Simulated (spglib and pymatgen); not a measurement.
An unreduced description of a crystal follows.

```xyz
36
Lattice="1.5916 6.8435 9.0525 -4.5883 6.8435 9.0525 -4.5883 0.0000 9.0525" Properties=species:S:1:pos:R:3 pbc="T T T"
Cl    -1.4977     7.7711    14.9110
Cl    -3.6263     7.6999    11.5218
Cl    -3.7919    11.1217    19.4373
Cl    -1.3321     4.3493     6.9955
Cu    -1.3542     6.1300    10.9650
Cu    -3.7699     9.3410    15.4678
Cu    -6.0640     9.5518    19.9940
Cu    -3.6483     5.9193    15.4913
Cu    -4.8562     7.7355    17.7427
Cu    -7.1503    11.1573    22.2689
Cu    -5.6520     4.3138    13.2164
Cu    -7.9461     7.7355    17.7427
H     -3.1003    12.4172    17.9473
H     -4.3178     8.9954    13.0118
H     -1.0488     9.1569    13.4753
H      0.5042     7.8786    11.1271
H     -1.7899    11.0143    15.6533
H     -3.3429     9.7359    18.0016
H     -3.3341     4.4568    10.7795
H     -1.7811     5.7352     8.4312
H     -5.6282     7.5925    15.3057
H     -2.0237     3.0539     8.4856
H     -4.0753     6.3141    12.9575
H     -5.3945    13.3192    22.4735
O     -4.1124     5.5326    13.5758
O     -5.5999     9.9385    21.9095
O     -0.3982     7.8669    10.7116
O     -1.8182     6.5167     9.0495
O     -6.6995     9.1624    18.1935
O     -2.4317     4.4452    11.1950
O     -3.3058     8.9544    17.3833
O     -7.6011    13.1522    26.3444
O     -2.6923    11.0259    15.2378
O      0.1830     2.8869     4.6147
O     -4.7258     7.6041    15.7212
O     -5.3070    12.5842    21.8181
```

Q: What is the symmetry of this crystal? Give space group, standard cell and sites.

A: Monoclinic, point group 2/m, Pearson symbol mP36; the primitive cell holds 36 atoms. Sites, in one of the equivalent choices of origin:

Space group P2₁/c (No. 14); a = 6.1799 Å, b = 6.8435 Å, c = 10.1489 Å, α = γ = 90.00°, β = 116.88°

```tsv
atom	site	symmetry	x	y	z
Cu	4e	1	0.0108	0.7654	0.2513
Cu	2b	-1	0.5000	0.5000	0.5000
Cu	2a	-1	0.0000	0.0000	0.0000
H	4e	1	0.3009	0.6841	0.0226
H	4e	1	0.2661	0.2923	0.0286
H	4e	1	0.3248	0.0209	0.2692
Cl	4e	1	0.3112	0.4948	0.1872
O	4e	1	0.1447	0.0192	0.2233
O	4e	1	0.2214	0.3219	0.4603
O	4e	1	0.7387	0.2085	0.0498
```

Structure: Materials Project mp-1181662, relaxed with DFT. (spglib and pymatgen; tolerance 0.01 Å.)
